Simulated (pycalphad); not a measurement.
All values are pycalphad results on the COST 507 light-alloy database (1999) (1 atm), not direct measurements. The database dates from 1999; later assessments differ in places, in temperatures and in the compounds included. Amounts are mole fractions of atoms.

Q: Give the equilibrium state of Zn-1.5Cu (at.%) at 202 °C.

A: 
```
T = 475.00 K, P = 101325 Pa, N = 1 mol of atoms
G = -21466 J/mol, H = 4292 J/mol, S = 54.23 J/(mol K)  (SER reference)
chemical potentials (J/mol): Zn -20947, Cu -55503
phase             fraction      x(Zn)      x(Cu)
HCP_ZN              0.9352     0.9937     0.0063
HCP_A3              0.0648     0.8589     0.1411
```

HCP_A3 is hcp; HCP_ZN is hcp (Zn). In Cu-Zn the hcp model also describes the ε phase near CuZn₄.
